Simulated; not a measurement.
The band gap in a series of structures.

Cell A: a slab of composition Na2Cl2 built on NaCl (rock salt, Fm-3m) (111), with 2 atoms on that crystal's sites, 4 atoms, hexagonal cell of 4.03 Å (14.0 Å²), symmetry P3m1, 4.4 Å thick under 17 Å of vacuum, in-plane vectors held at the crystal's; planes from bottom to top: (Cl | Na) × 2, its two faces unlike (dipole correction applied); spin state with PBE: run without spin, k-point mesh 9×9×1.
```
NaCl
1.0
    4.02750     0.00000     0.00000
    2.01375     3.48792     0.00000
    0.00000     0.00000    20.93266
Cl Na
2 2
Direct
  0.79779   0.79779   0.39572
  0.13112   0.13112   0.57286
  0.46446   0.46446   0.42775
  0.79779   0.79779   0.60367
```

Cell B: a slab of NaCl (rock salt, Fm-3m) cut along (111), 8 atoms, hexagonal cell of 4.03 Å (14.0 Å²), symmetry P3m1, 11.4 Å thick under 16 Å of vacuum, in-plane vectors held at the crystal's; planes from bottom to top: (Cl | Na) × 4, its two faces unlike (dipole correction applied); added, foreign or displaced atoms, within the planes: Na bound to 3 Cl at 2.63 Å; spin state with PBE: run without spin, k-point mesh 9×9×1.
```yaml
crystal:
  lattice:
    - [4.02750, 0.00000, 0.00000]
    - [2.01375, 3.48792, 0.00000]
    - [0.00000, 0.00000, 27.50955]
  atoms:
    - { symbol: Cl, position: [0.79779, 0.79779, 0.29266] }
    - { symbol: Cl, position: [0.13112, 0.13112, 0.41572] }
    - { symbol: Cl, position: [0.46446, 0.46446, 0.53888] }
    - { symbol: Cl, position: [0.79779, 0.79779, 0.66282] }
    - { symbol: Na, position: [0.46446, 0.46446, 0.33738] }
    - { symbol: Na, position: [0.79779, 0.79779, 0.46076] }
    - { symbol: Na, position: [0.13112, 0.13112, 0.58395] }
    - { symbol: Na, position: [0.46446, 0.46446, 0.70783] }
```

All numbers come from an electronic-structure code, plane waves with PAW, the program's default PAW set, cutoff 420 eV, 500 eV for r2SCAN. The structures are at rest with PBE, within the held lattices; other levels are single points on them. HSE06 runs on coarser k-point meshes, which give the PBE gaps of the finer ones within 0.03 eV. Some cells are metallic or hold partly filled levels, where a hybrid on a coarse mesh is less sure. Neutral cells; Fermi-Dirac smearing of at most 0.05 eV in the solids, energies taken to zero width. The lattices are those relaxed with PBE or held as stated, so at other levels the solids can be strained, which adds to the spread. Cells are local rest points, mostly with their start's symmetry. No correction for cell size. A dispersion term ran beside these levels; it doesn't touch the electrons. Gaps are highest filled to lowest empty Kohn-Sham level on the run's k-point mesh, states of defects and surfaces included; edges off the mesh make the true gap smaller, and under 0.08 eV counts as none.

Predict the band gap (eV) of each cell with PBE.


```
system   PBE
------  ----
A       0.91
B       none
```

With PBE the value of A exceeds that of B by 0.91 eV.

Does the picture change with the functional?


```json
[
 {"system": "A", "r2SCAN": "1.34", "HSE06": "1.73"},
 {"system": "B", "r2SCAN": "none", "HSE06": "none"}
]
```

With r2SCAN the value of A exceeds that of B by 1.34 eV. With HSE06 the value of A exceeds that of B by 1.73 eV.
